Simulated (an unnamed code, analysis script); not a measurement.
## Turning one moment of SrMn2As2: two constants from two angles

One moment of SrMn2As2, with its lattice images, was turned under a lock. Fix two constants from two angles, and predict a withheld one.

Calculated with the unnamed code; PBEsol, PAW set soft_1 (files made for PBE).

### 1. Starting point

The structure is trigonal, space group P-3m1 (No. 164). Conventional cell: a = 4.076 Å, b = 4.076 Å, c = 7.351 Å, α = 90.00°, β = 90.00°, γ = 120.00°. Sr has 6 As at 3.14 Å nearest. Mn has 4 As at 2.43 to 2.48 Å nearest. As has 4 Mn at 2.43 to 2.48 Å and 3 Sr at 3.14 Å nearest. Farther neighbours are not listed.

The cell comes from the Materials Project, a database of computed structures, and the real compound, where it exists, may take another one.

The cell of this run holds 5 atoms, 2 of them with a starting moment; values «a cell» refer to the cell of the run in question.

### 2. One of the runs

File input.yaml:

```yaml
crystal:
  lattice:
    - [4.0763099881, 0.0, 0.0]
    - [-2.0381549941, 3.5301880034, 0.0]
    - [0.0, 0.0, 7.351467]
  atoms:
    - { symbol: Sr, position: [0.0, 0.0, 0.0] }
    - { symbol: Mn, position: [0.66666667, 0.33333333, 0.387683], spin: 3.28, spin_axis: [0.0, 0.0, 1.0] }
    - { symbol: Mn, position: [0.33333333, 0.66666667, 0.612317], spin: 3.28, spin_axis: [0.0, 0.0, -1.0] }
    - { symbol: As, position: [0.66666667, 0.33333333, 0.717957] }
    - { symbol: As, position: [0.33333333, 0.66666667, 0.282043] }
kpoints:
  mp_grid: { grid: [11, 11, 6] }
hamiltonian:
  xc: pbesol
  pseudopotentials: { kind: paw, paw: { folder: soft_1 }, xc_functional: pbe }
scf:
  occupations: { method: fermi_dirac, width: 0.05 }
  max_iter: 120
  convergence: { dr2_threshold: 1.0e-08 }
  lower_state_search: "off"
basis:
  ecutwfc: 420.0
magnetization:
  noncollinear: true
magnetic_configurations:
  lock: { kind: ray, floor_fraction: 0.25 }
  seed: rotate
  angular_fan:
    site: 2
    rotation_axis: [0, 1, 0]
    angles_deg: [0, 30, 60, 90, 135, 180]
```

The run is started by

```bash
dft run input.yaml --threads 4 --pin off --max-ram 8192MiB --backend cpu --events-out ev --progress --plain --runs-dir out
```

Numbers of over 12 decimals in the logs are rounded to 6 here.

What it wrote:

```text
Engine: dft, x86_64-unknown-linux-gnu
Pseudopotentials: kind: paw
Pseudopotential: Sr, paw, valence charge 10, recommended cutoff 420 eV (normal), soft_1/Sr.paw
Pseudopotential: Mn, paw, valence charge 15, recommended cutoff 420 eV (normal), soft_1/Mn.paw
Pseudopotential: As, paw, valence charge 15, recommended cutoff 420 eV (normal), soft_1/As.paw
Functional definition: PBEsol
[...]
fan2.30                  converged     -20858.2600771                   +35.505     4.71e-4       4.13e-2      1    0     1
  fan2.60                  converged     -20858.1590449                  +136.569     4.67e-4       7.42e-2      1    0     1
  fan2.90                  converged     -20858.0250249                  +270.536     1.21e-4       8.43e-2      1    0     1
  fan2.180                 converged     -20857.7831517                  +512.391    3.29e-16      6.58e-16      0    0     6
[key lines of the parts left out:]
SCF converged after 14 iterations
Magnetization: |M| = 0.0000 μB,  M = (+0.0000, -0.0000, -0.0000) μB
Free energy (F): -20858.295543 eV
Fermi energy:    10.770275 eV
```

Wall time 36 min (4 threads of Intel Xeon 6975P-C (Granite Rapids), shared host); peak memory 7.2 GiB; 2.4 h of CPU time.

### 3. The energies

The batch turns atom 2 of the input (counted from 0, Mn) about y, from the antiferromagnetic reference. Energies are those of the cell, corrected to the locked directions.

| angle θ (°) | E (meV) | turned moment (μB) |
| --- | --- | --- |
| 0 | 0.00 | 3.280 |
| 30 | 35.50 | 3.268 |
| 60 | 136.57 | 3.217 |
| 90 | 270.54 | 3.121 |
| 135 | ? | 2.854 |
| 180 | 512.39 | 2.688 |

Wanted: E at 135°.

### 4. Two constants

A bilinear term goes as cos θ and a biquadratic one as cos²θ, so E(θ) = A (1 − cos θ) + B sin²θ. At 180° the sine vanishes: A = E(180°)/2 = 512.39/2 = 256.195 meV. At 90°, E = A + B, so B = 270.54 − (256.195) = 14.345 meV.

| θ (°) | from A and B (meV) | computed (meV) |
| --- | --- | --- |
| 30 | 37.91 | 35.50 |
| 60 | 138.86 | 136.57 |

At 135°: 256.195 × 1.7071 + (14.345) × 0.5000 = 444.5 meV.

### 5. What came out

| Quantity | Value |
| --- | --- |
| A | 256 meV |
| B | 14.3 meV |
| predicted at 135° | 445 meV |
| computed at 135° | 449 meV |

What this shows: The two constants predict 444.5 meV, and the batch gave 448.8 meV. |B| is 5.6 % of |A|, so a Heisenberg term alone is not enough. A > 0: the reference is the lower of the two collinear ends. With two magnetic atoms a cell and E = −Σ J e·e over ordered pairs, A = 2 s J_sum with s = -1 for the reference, so the couplings of one atom to all images of the other sum to -128 meV. Couplings of the turned atom to its own images don't enter, and spin–orbit coupling is switched off. The reference is the best of 2 collinear starts, and the real order can be another. The moment changes along the turn, so A and B also hold that change. Energies are free energies at a smearing of 0.05 eV, and with partly filled levels differences shift, at times strongly, as the smearing goes to zero. In doubt: the program's search for lower states was switched off, so a lower magnetic state than those reached may exist.

[Logs and program files are shortened in this print: banners, set-up blocks, solver, clock and traceback lines can be left out without a mark of their own.]

[Logs are printed without paths, hosts, clocks, repeated set-up lines and the standing remarks that a program may print on its own settings, such as how far it seeks lower states.]

[Hosts, paths, dates, database ids (printed as entryN), source tags and the programs' standing remarks are cut or masked in the printed files.]
